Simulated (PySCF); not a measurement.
Gas-phase reaction: 3 HCN + 3 C2H5OH = 3 CH3NH2 + C6H6 + 3 O

Energies from PySCF, thermal terms from the rigid-rotor harmonic-oscillator model, ideal gas at 1 bar. † marks an energy on the PBE0/def2-TZVP geometry and frequencies; other levels use their own. CCSD(T) freezes the core. Open shells (unrestricted): O (multiplicity 3); the rest are closed-shell singlets. Spin-orbit splitting is ignored; it lowers the true energy and changes the entropy of O. B3LYP is the form with VWN-RPA correlation. CCSD(T) isn't extrapolated to the basis-set limit.

```tsv
level	ΔH°(298 K), kJ
B3LYP/def2-TZVP†	1035
BLYP/def2-TZVP†	…
CCSD(T)/def2-SVP†	…
M06-2X/def2-TZVP†	1066
PBE/def2-SVP	…
PBE/def2-TZVP†	1097
PBE0/def2-TZVP	…
ωB97M-V/def2-TZVP†	1055
```

What belongs in the gaps?


- BLYP/def2-TZVP†, ΔH°(298 K), kJ: 1119
- CCSD(T)/def2-SVP†, ΔH°(298 K), kJ: 991
- PBE/def2-SVP, ΔH°(298 K), kJ: 1091
- PBE0/def2-TZVP, ΔH°(298 K), kJ: 969
